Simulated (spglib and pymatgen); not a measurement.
Simulated powder pattern, Co Kα, λ = 1.79026 Å (kinematic, ideal powder, no thermal factors, no anomalous dispersion; the 14 strongest lines at most, above 1 %, up to 2θ = 90°):

```csv
2θ (°),I/Imax (%)
26.31,21
26.91,12
29.62,13
36.97,23
37.99,100
38.11,26
47.27,13
54.15,23
55.47,15
62.15,13
67.29,11
68.79,23
69.29,11
81.22,12
```

**Question.** Pick the candidate that matches the pattern.
(A) SrCeO3, Pnma (No. 62), a = 6.1744 Å, b = 8.6014 Å, c = 6.0043 Å, α = β = γ = 90.00°
(B) VP2O7, C2/c (No. 15), a = 15.5758 Å, b = 4.3274 Å, c = 9.8825 Å, α = γ = 90.00°, β = 127.49°
(C) CeVO3, Pnma (No. 62), a = 5.6462 Å, b = 7.6942 Å, c = 5.4833 Å, α = β = γ = 90.00°
(D) LiVO3, C2/c (No. 15), a = 10.2627 Å, b = 8.3271 Å, c = 5.8346 Å, α = γ = 90.00°, β = 111.59°

**Answer.** C, CeVO3, Pnma (No. 62), a = 5.6462 Å, b = 7.6942 Å, c = 5.4833 Å, α = β = γ = 90.00°

Other candidates: SrCeO3, DFT-relaxed, Materials Project mp-22428; VP2O7, DFT-relaxed, Materials Project mp-18942; LiVO3, DFT-relaxed, Materials Project mp-19373.

Coordinates from mp-18769 of the Materials Project (computed, not measured). Analysis: spglib and pymatgen, 0.01 Å.
